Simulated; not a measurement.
# Lattice and modes of SnO2 with Ge on a share x of the Sn sites (rutile start), part 2 of 2

Aim: how do volume, mixing energy and zone-centre response change with x in SnO2 with Ge on a share x of the Sn sites (rutile start)?

DFT LDA, scalar-relativistic, plane waves, PAW; PAW set soft_1.

So far, top of the zone-centre spectrum with the field (cm⁻¹): step 4 (zone-centre modes of the member: x = 0) 754. The relaxed cell has a, b, c = 6.385, 6.492, 3.033 Å (conventional setting).

**6. Relaxation of a member: x = 0.5**

The relaxation for x = 0.5 is finished with tight tolerances.

input.yaml reads:

```yaml
crystal:
  lattice:
    - [4.5526269122, -0.0379449747, 0.0]
    - [-0.0379449747, 4.5526269122, 0.0]
    - [0.0, 0.0, 6.0667016312]
  atoms:
    - { symbol: O, position: [0.2916850441, 0.2916850441, 0.0] }
    - { symbol: O, position: [0.2916850441, 0.2916850441, 0.5] }
    - { symbol: O, position: [0.1833071378, 0.8166928622, 0.25] }
    - { symbol: O, position: [0.1833071378, 0.8166928622, 0.75] }
    - { symbol: O, position: [0.7083149559, 0.7083149559, 0.0] }
    - { symbol: O, position: [0.7083149559, 0.7083149559, 0.5] }
    - { symbol: O, position: [0.8166928622, 0.1833071378, 0.25] }
    - { symbol: O, position: [0.8166928622, 0.1833071378, 0.75] }
    - { symbol: Ge, position: [0.0, 0.0, 0.0] }
    - { symbol: Ge, position: [0.0, 0.0, 0.5] }
    - { symbol: Sn, position: [0.5, 0.5, 0.25] }
    - { symbol: Sn, position: [0.5, 0.5, 0.75] }
kpoints:
  mp_grid: { grid: [6, 6, 4] }
hamiltonian:
  xc: lda
  pseudopotentials: { kind: paw, paw: { folder: soft_1 }, xc_functional: pbe }
scf:
  occupations: { method: fixed }
output:
  forces: true
  stress: true
  eigenvalues: true
relax:
  adjacent_minimum: "off"
  f_tol: 0.001
  max_steps: 60
  cell: { stress_tol: 0.01 }
```

Started as:

```console
$ dft run input.yaml --threads 8 --pin off --max-ram 20480MiB --backend cpu --events-out ev --progress --plain --runs-dir out
```

Numbers of over 12 decimals in the logs are rounded to 6 here.

The program printed:

```text
[...]
Crystal: 12 atoms, lattice volume = 125.732 Å³
Basis set: ecut = 420 eV, 2449 PW (Γ)
Bands: 64, of which v1, the nominal top of the filled ones, is band 52 counted from 1 (51 counted from 0)
Symmetry: 16 space group operations
[...]
k-points: 39 of 144
[...]
- { symbol: O, position: [0.7083149559, 0.7083149559, 0.0] }
    - { symbol: O, position: [0.7083149559, 0.7083149559, 0.500000] }
    - { symbol: O, position: [0.8166928622, 0.1833071378, 0.250000] }
    - { symbol: O, position: [0.8166928622, 0.1833071378, 0.750000] }
    - { symbol: Ge, position: [0.0, 0.0, 0.0] }
    - { symbol: Ge, position: [0.0, 0.0, 0.500000] }
    - { symbol: Sn, position: [0.500000, 0.500000, 0.250000] }
    - { symbol: Sn, position: [0.500000, 0.500000, 0.750000] }
[key lines of the parts left out:]
SCF converged after 7 iterations
Free energy (F): -24632.997917 eV
Fermi energy:    9.798431 eV
P = ⅓ Tr σ = -0.0007 GPa (-0.007 kbar)
```

Run time: 9.2 s. Hardware: 8 threads of Intel Xeon at 2.70GHz, shared host; peak memory 0.83 GiB; 60 s of CPU time.

Little changed from the start: no atom moved by 0.005 Å and no cell edge by 0.1 %.

The largest force component left is 0.12 meV/Å.

**7. Zone-centre modes of the member: x = 0.5**

The zone-centre modes follow for x = 0.5, with the response to a field. This cell is a multiple of the primitive cell of the parent lattice, whose zone-edge modes fold onto its centre.

Edit input.yaml of step 6 so:

```diff
@@ -26,9 +26,6 @@
 output:
-  forces: true
-  stress: true
   eigenvalues: true
-relax:
-  adjacent_minimum: "off"
-  f_tol: 0.001
-  max_steps: 60
-  cell: { stress_tol: 0.01 }
+phonons:
+  method: dfpt
+  dielectric: true
+  rigid_motions: translations
```

The program printed:

```text
[...]
Crystal: 12 atoms, lattice volume = 125.732 Å³
Basis set: ecut = 420 eV, 2449 PW (Γ), exchange–correlation on 64×64×96 points (8 copies of the dense FFT grid, shifted against one another)
Bands: 64, of which v1, the nominal top of the filled ones, is band 52 counted from 1 (51 counted from 0)
Symmetry: 16 space group operations
k-points: 76 of 144 (irreducible under 1 space group operation, time reversal used)
[...]
ω (cm⁻¹)  modes    IR ((D/Å)²/amu)
[...]
optical modes at Γ + LO–TO along q̂ = [0.0000, 1.0000, 0.0000]:
      ω (cm⁻¹)  modes    IR ((D/Å)²/amu)
[...]
optical modes at Γ + LO–TO along q̂ = [0.0000, 0.0000, 1.0000]:
      ω (cm⁻¹)  modes    IR ((D/Å)²/amu)
[...]
703.62      1            71.3880
        734.33      1             0.0000
        736.33      1             0.0000
        797.21      1             0.0000
[key lines of the parts left out:]
SCF converged after 12 iterations
Free energy (F): -24632.997924 eV
Fermi energy:    9.798429 eV
```

The job ended after 3.2 min (8 threads; peak memory 2.9 GiB).

Without the LO-TO term. Patterns of degenerate modes are one choice out of their space. The modes at Γ (shares of kinetic energy by element, %); the lowest 24 and highest 6 of 36:

```tsv
mode	frequency (cm⁻¹)	O %	Ge %	Sn %
1	0.0	25	28	46
2	0.0	25	28	46
3	0.0	25	28	46
4	116.4	100	0	0
5	120.8	9	0	91
6	164.9	4	0	96
7	168.0	7	57	37
8	174.3	0	100	0
9	230.0	80	1	19
10	257.2	100	0	0
11	267.6	4	96	0
12	267.9	64	2	34
13	274.4	100	0	0
14	311.5	96	0	4
15	317.0	100	0	0
16	320.9	6	0	94
17	320.9	6	61	33
18	341.4	4	96	0
19	357.8	19	67	14
20	397.3	100	0	0
21	406.7	100	0	0
22	422.4	77	14	9
23	505.3	100	0	0
24	536.1	100	0	0
31	653.6	93	2	6
32	655.2	100	0	0
33	663.5	96	4	0
34	734.3	97	0	3
35	736.3	100	0	0
36	797.2	100	0	0
```

Levels of the cell without the LO-TO term. Lines of the infrared spectrum (strongest = 100):

```tsv
position (cm⁻¹)	lines merged	relative intensity
168	1	1.1
230	1	36
268	2	23
321	2	0.1
358	1	24
422	1	100
580	1	58
600	1	9.3
654	1	63
```

Without the field, and with the three translations set apart, the lowest mode of the cell is real, 116 cm⁻¹, and the highest lies at 797.2 cm⁻¹.

The log warns of the k mesh: “the force constants stand on the 6×6×4 k-mesh, whose period is 11.89 times the interband length at k = (0.0000, 0.0000, 0.0000), direct gap 1.256 eV, under 14: take them and everything formed from them as unconverged”. So the frequencies of this run count as unconverged too.

**8. First relaxation: x = 0.75**

The cell for x = 0.75 and its atoms are relaxed from a typed start.

System of this step: SnGe3O8. Symmetry: Cmmm, No. 65, orthorhombic system. Conventional cell: a = 6.299 Å, b = 6.299 Å, c = 5.991 Å, α = 90.00°, β = 90.00°, γ = 90.00°. Nearest to O lie 1 Sn at 1.93 Å and 2 Ge at 1.93 Å. Nearest to O lie 3 Ge at 1.93 Å. Nearest to O lie 2 Ge at 1.93 Å and 1 Sn at 1.93 Å. Nearest to Ge lie 6 O at 1.93 Å. Nearest to Sn lie 6 O at 1.93 Å. Farther neighbours and most contacts between anions are not listed.

input.yaml reads:

```yaml
crystal:
  lattice:
    - [4.45372, 0.0, 0.0]
    - [0.0, 4.45372, 0.0]
    - [0.0, 0.0, 5.99062]
  atoms:
    - { symbol: O, position: [0.3071, 0.3071, 0.0] }
    - { symbol: O, position: [0.3071, 0.3071, 0.5] }
    - { symbol: O, position: [0.1929, 0.8071, 0.25] }
    - { symbol: O, position: [0.1929, 0.8071, 0.75] }
    - { symbol: O, position: [0.6929, 0.6929, 0.0] }
    - { symbol: O, position: [0.6929, 0.6929, 0.5] }
    - { symbol: O, position: [0.8071, 0.1929, 0.25] }
    - { symbol: O, position: [0.8071, 0.1929, 0.75] }
    - { symbol: Ge, position: [0.0, 0.0, 0.0] }
    - { symbol: Ge, position: [0.0, 0.0, 0.5] }
    - { symbol: Ge, position: [0.5, 0.5, 0.25] }
    - { symbol: Sn, position: [0.5, 0.5, 0.75] }
kpoints:
  mp_grid: { grid: [6, 6, 4] }
hamiltonian:
  xc: lda
  pseudopotentials: { kind: paw, paw: { folder: soft_1 }, xc_functional: pbe }
scf:
  occupations: { method: gaussian, width: 0.02 }
output:
  forces: true
  stress: true
  eigenvalues: true
relax:
  adjacent_minimum: "off"
  f_tol: 0.004
  max_steps: 80
  cell: { stress_tol: 0.04 }
```

The program printed:

```text
[...]
Crystal: 12 atoms, lattice volume = 118.828 Å³
Basis set: ecut = 420 eV, 2381 PW (Γ)
Bands: 64, of which v1, the nominal top of the filled ones, is band 52 counted from 1 (51 counted from 0)
Symmetry: 8 space group operations
[...]
k-points: 39 of 144
[...]
- { symbol: O, position: [0.700333, 0.700333, 0.016220] }
    - { symbol: O, position: [0.700333, 0.700333, 0.483780] }
    - { symbol: O, position: [0.804993, 0.195007, 0.25] }
    - { symbol: O, position: [0.818283, 0.181717, 0.750000] }
    - { symbol: Ge, position: [-1.9183377030074628e-19, 0, 0.00679328] }
    - { symbol: Ge, position: [-1.918337703007459e-19, 0, 0.493207] }
    - { symbol: Ge, position: [0.5, 0.5, 0.25] }
    - { symbol: Sn, position: [0.5, 0.5, 0.750000] }
[key lines of the parts left out:]
SCF converged after 8 iterations
Free energy (F): -22969.390812 eV
Fermi energy:    10.812151 eV
P = ⅓ Tr σ = 0.0023 GPa (0.023 kbar)
```

It took 37 s on 8 threads; peak memory 0.83 GiB; 4 min of CPU time.

The steps of the relaxation:

```tsv
step	energy less that of the first step (eV)	largest force component (eV/Å)	pressure (GPa)	volume (Å³)
1	0.0000	2.5360	1.00	118.83
2	-0.8305	0.7309	-3.22	119.30
3	-0.9234	0.1435	0.20	117.56
4	-0.9243	0.0449	0.03	117.66
5	-0.9243	0.0062	-0.01	117.69
6	-0.9243	0.0011	0.00	117.70
7*	-0.9208	0.0015	-0.05	117.70
8	-0.9208	0.0007	0.00	117.69
9*	-0.9209	0.0006	0.00	117.69
```

Relaxation steps marked * repeat the geometry before them on a plane-wave basis chosen anew for their cell, so energy and pressure can jump there.

The run keeps the 8 symmetry operations that it works with, so distortions that break them were not tested.

```tsv
conventional cell, symmetrised	before	after	change
a (Å)	6.299	6.269	-0.5 %
b (Å)	6.299	6.358	+0.9 %
c (Å)	5.991	5.905	-1.4 %
volume (Å³/atom)	9.90	9.81	-1.0 %
```

The atoms that moved most (Å, as changes of fractional coordinates times the final cell):

```tsv
atom	dx	dy	dz	length
O1	-0.033	-0.033	0.096	0.107
O5	0.033	0.033	0.096	0.107
O6	0.033	0.033	-0.096	0.107
O2	-0.033	-0.033	-0.096	0.107
O8	0.050	-0.050	0.000	0.071
O4	-0.050	0.050	0.000	0.071
Ge10	0.000	0.000	-0.040	0.040
Ge9	0.000	0.000	0.040	0.040
```

The relaxed structure:

```cif
data_structure
_symmetry_space_group_name_H-M 'P 1'
_symmetry_Int_Tables_number 1
_cell_length_a 4.4646
_cell_length_b 4.4646
_cell_length_c 5.9050
_cell_angle_alpha 90.000
_cell_angle_beta 90.000
_cell_angle_gamma 90.804
_cell_volume 117.69
loop_
_atom_site_label
_atom_site_type_symbol
_atom_site_fract_x
_atom_site_fract_y
_atom_site_fract_z
_atom_site_occupancy
O1 O 0.29967 0.29967 0.01622 1
O2 O 0.29967 0.29967 0.48378 1
O3 O 0.19501 0.80499 0.25000 1
O4 O 0.18172 0.81828 0.75000 1
O5 O 0.70033 0.70033 0.01622 1
O6 O 0.70033 0.70033 0.48378 1
O7 O 0.80499 0.19501 0.25000 1
O8 O 0.81828 0.18172 0.75000 1
Ge9 Ge 0.00000 0.00000 0.00679 1
Ge10 Ge 0.00000 0.00000 0.49321 1
Ge11 Ge 0.50000 0.50000 0.25000 1
Sn12 Sn 0.50000 0.50000 0.75000 1
```

The relaxation ends at 9.81 Å³/atom.

The cell shrank by 1.0 % in volume. First to last step the energy falls by 0.921 eV, across changes of basis; the largest move, 0.11 Å, is that of O1 and 3 other atoms alike.

**9. A member of the series: x = 0.75**

The relaxation for x = 0.75 is finished with tight tolerances.

input.yaml reads:

```yaml
crystal:
  lattice:
    - [4.4645214026, -0.0313276046, 0.0]
    - [-0.0313276046, 4.4645214026, 0.0]
    - [0.0, 0.0, 5.9049812969]
  atoms:
    - { symbol: O, position: [0.2996669797, 0.2996669797, 0.0162197466] }
    - { symbol: O, position: [0.2996669797, 0.2996669797, 0.4837802534] }
    - { symbol: O, position: [0.1950065621, 0.8049934379, 0.25] }
    - { symbol: O, position: [0.1817172063, 0.8182827937, 0.75] }
    - { symbol: O, position: [0.7003330203, 0.7003330203, 0.0162197466] }
    - { symbol: O, position: [0.7003330203, 0.7003330203, 0.4837802534] }
    - { symbol: O, position: [0.8049934379, 0.1950065621, 0.25] }
    - { symbol: O, position: [0.8182827937, 0.1817172063, 0.75] }
    - { symbol: Ge, position: [0.0, 0.0, 0.0067932764] }
    - { symbol: Ge, position: [0.0, 0.0, 0.4932067236] }
    - { symbol: Ge, position: [0.5, 0.5, 0.25] }
    - { symbol: Sn, position: [0.5, 0.5, 0.75] }
kpoints:
  mp_grid: { grid: [6, 6, 4] }
hamiltonian:
  xc: lda
  pseudopotentials: { kind: paw, paw: { folder: soft_1 }, xc_functional: pbe }
scf:
  occupations: { method: fixed }
output:
  forces: true
  stress: true
  eigenvalues: true
relax:
  adjacent_minimum: "off"
  f_tol: 0.001
  max_steps: 60
  cell: { stress_tol: 0.01 }
```

The program printed:

```text
[...]
Crystal: 12 atoms, lattice volume = 117.692 Å³
Basis set: ecut = 420 eV, 2327 PW (Γ)
Bands: 64, of which v1, the nominal top of the filled ones, is band 52 counted from 1 (51 counted from 0)
Symmetry: 8 space group operations
[...]
k-points: 39 of 144
[...]
- { symbol: O, position: [0.700333, 0.700333, 0.0162197466] }
    - { symbol: O, position: [0.700333, 0.700333, 0.4837802534] }
    - { symbol: O, position: [0.8049934379, 0.1950065621, 0.25] }
    - { symbol: O, position: [0.818283, 0.181717, 0.75] }
    - { symbol: Ge, position: [0.0, 0.0, 0.00679328] }
    - { symbol: Ge, position: [0.0, 0.0, 0.493207] }
    - { symbol: Ge, position: [0.500000, 0.500000, 0.25] }
    - { symbol: Sn, position: [0.500000, 0.500000, 0.75] }
[key lines of the parts left out:]
SCF converged after 6 iterations
Free energy (F): -22969.390812 eV
Fermi energy:    10.062506 eV
P = ⅓ Tr σ = 0.0023 GPa (0.023 kbar)
```

It took 8.8 s on 8 threads; peak memory 0.8 GiB; 59 s of CPU time.

Little changed from the start: no atom moved by 0.005 Å and no cell edge by 0.1 %.

The largest force component left is 0.64 meV/Å.

**10. Zone-centre modes of the member: x = 0.75**

The zone-centre modes follow for x = 0.75, with the response to a field. This cell is a multiple of the primitive cell of the parent lattice, whose zone-edge modes fold onto its centre.

Edit input.yaml of step 9 so:

```diff
@@ -26,9 +26,6 @@
 output:
-  forces: true
-  stress: true
   eigenvalues: true
-relax:
-  adjacent_minimum: "off"
-  f_tol: 0.001
-  max_steps: 60
-  cell: { stress_tol: 0.01 }
+phonons:
+  method: dfpt
+  dielectric: true
+  rigid_motions: translations
```

The program printed:

```text
[...]
Crystal: 12 atoms, lattice volume = 117.692 Å³
Basis set: ecut = 420 eV, 2327 PW (Γ), exchange–correlation on 60×60×80 points (8 copies of the dense FFT grid, shifted against one another)
Bands: 64, of which v1, the nominal top of the filled ones, is band 52 counted from 1 (51 counted from 0)
Symmetry: 8 space group operations
k-points: 76 of 144 (irreducible under 1 space group operation, time reversal used)
[...]
ω (cm⁻¹)  modes    IR ((D/Å)²/amu)
[...]
optical modes at Γ + LO–TO along q̂ = [0.0000, 1.0000, 0.0000]:
      ω (cm⁻¹)  modes    IR ((D/Å)²/amu)
[...]
optical modes at Γ + LO–TO along q̂ = [0.0000, 0.0000, 1.0000]:
      ω (cm⁻¹)  modes    IR ((D/Å)²/amu)
[...]
735.36      1            62.7324
        757.43      1            13.7306
        766.58      1             0.0000
        827.53      1             0.0000
[key lines of the parts left out:]
SCF converged after 13 iterations
Free energy (F): -22969.390820 eV
Fermi energy:    10.062505 eV
```

It took 3.7 min on 8 threads; peak memory 2.7 GiB.

Without the LO-TO term. Patterns of degenerate modes are one choice out of their space. The modes at Γ (shares of kinetic energy by element, %); the lowest 24 and highest 6 of 36:

```tsv
mode	frequency (cm⁻¹)	symmetry	O %	Ge %	Sn %
1	0.0	acoustic	28	47	26
2	0.0	acoustic	28	47	26
3	0.0	acoustic	28	47	26
4	131.6	B1g	100	0	0
5	148.4	B3u	12	30	58
6	185.2	B1u	8	64	28
7	185.5	B3g	2	98	0
8	187.5	B2u	4	50	46
9	249.8	B2u	73	19	8
10	253.3	B2g	2	98	0
11	283.9	B3u	73	27	1
12	295.0	B3g	100	0	0
13	304.9	Au	100	0	0
14	314.7	B1g	100	0	0
15	329.1	B3u	95	3	3
16	331.8	B2u	12	73	15
17	357.1	B3u	6	85	8
18	364.9	B1u	8	56	36
19	371.2	Ag	5	95	0
20	428.5	B1g	100	0	0
21	450.9	B3g	100	0	0
22	464.4	B1u	73	23	4
23	525.8	B2g	100	0	0
24	558.2	B2u	95	4	2
31	635.6	Ag	100	0	0
32	666.7	B3u	94	1	5
33	690.8	Ag	96	4	0
34	753.9	B1u	97	1	2
35	766.6	Ag	100	0	0
36	827.5	Ag	100	0	0
```

Displacements in mode 4 (131.6 cm⁻¹), the largest set to 1:
```
O1  -1.00  1.00  0.00
O2  -1.00  1.00  0.00
O3   0.91  0.91  0.00
O4   0.95  0.95  0.00
O5   1.00 -1.00  0.00
O6   1.00 -1.00  0.00
O7  -0.91 -0.91  0.00
O8  -0.95 -0.95  0.00
Ge9  0.00  0.00  0.00
Ge10 0.00  0.00  0.00
Ge11 0.00  0.00  0.00
Sn12 0.00  0.00  0.00
```

Displacements in mode 28 (615.6 cm⁻¹), the largest set to 1:
```
O1   0.18 -0.18  0.00
O2   0.18 -0.18  0.00
O3  -0.37  0.37  0.00
O4  -1.00  1.00  0.00
O5   0.18 -0.18  0.00
O6   0.18 -0.18  0.00
O7  -0.37  0.37  0.00
O8  -1.00  1.00  0.00
Ge9  0.15 -0.15  0.00
Ge10 0.15 -0.15  0.00
Ge11-0.02  0.02  0.00
Sn12 0.10 -0.10  0.00
```

Levels of the cell without the LO-TO term. Lines of the infrared spectrum (strongest = 100):

```tsv
position (cm⁻¹)	relative intensity
148	1.0
185	0.3
188	0.4
250	46
284	26
329	11
357	12
365	0.3
464	100
558	4.6
614	2.2
616	44
618	28
629	3.1
667	25
754	0.2
```

Without the field, and with the three translations set apart, the lowest mode of the cell is real, 132 cm⁻¹, and the highest lies at 827.5 cm⁻¹.

The log warns of the k mesh: “the force constants stand on the 6×6×4 k-mesh, whose period is 12.24 times the interband length at k = (0.0000, 0.0000, 0.0000), direct gap 1.499 eV, under 14: take them and everything formed from them as unconverged”. So the frequencies of this run count as unconverged too.

**11. All members side by side**

The members are set side by side, also those not shown above.

One ordering for each x. Cells along the composition range:

```tsv
x	space group	volume (Å³/atom)	first cell vector (Å)	third cell vector (Å)	gap on mesh (eV)
0	P4_2/mnm	11.84	4.72	6.378	1.184
0.25	Cmmm	11.14	4.635	6.223	1.163
0.5	Cmmm	10.48	4.553	6.067	1.256
0.75	Cmmm	9.808	4.465	5.905	1.499
```

Levels at the zone centre of the cell, translations apart; modes folded in from the zone edge are among them, so a column need not follow one mode; no LO-TO term but where the field is named. The axis is the Cartesian z axis of the cell. Zone-centre values along the composition range:

```tsv
x	lowest level (cm⁻¹)	highest level (cm⁻¹)	IR-weighted mean mode (cm⁻¹)	ε∞ along the axis	ε∞ across the axis, mean	ε0 along the axis	ε0 across the axis, mean	largest Born charge in size, a third of the trace (e)	top mode with the field, highest of q along x, y and z (cm⁻¹)
0	104	754.5	465	4.764	4.425	10.11	13.01	4.256	754.5
0.25	109.2	777.5	459.9	4.768	4.443	10.78	14.01	4.325	777.5
0.5	116.4	797.2	463.9	4.736	4.425	12.38	13.63	4.271	797.2
0.75	131.6	827.5	462.2	4.654	4.329	11.36	15.2	4.273	827.5
```

**12. Outcome**

| Quantity | Value |
| --- | --- |
| members | 4 |
| highest level (no LO-TO term), x = 0 | 754.5 cm⁻¹ |
| highest level (no LO-TO term), x = 0.75 | 827.5 cm⁻¹ |

What this shows: The volume goes from 11.84 Å³/atom at x = 0 to 9.81 at x = 0.75. An end member is missing, so no mixing energy is given. The gap on the mesh runs between 1.16 and 1.50 eV, at a semilocal level and read in the zone of the supercell. A cell of 12 atoms repeats one ordering, while a real alloy is disordered, so its lines broaden and gaps and mixing energies differ. With the field response the log warns that the k mesh is coarse for the force constants too, so the frequencies are to be taken as unconverged. These are harmonic frequencies at zero temperature: anharmonic shifts, linewidths and thermal expansion are left out. Spin-orbit coupling is left out, which can matter for the heavy elements here. The PAW files were made for PBE; the program adapts parts of them to the functional of the run, but their partial waves stay those of PBE, an approximation that was not tested in this session.

[Logs are printed without paths, hosts, clocks, repeated set-up lines and the standing remarks that a program may print on its own settings, such as how far it seeks lower states.]

[Hosts, paths, dates, database ids (printed as entryN), source tags and the programs' standing remarks are cut or masked in the printed files.]
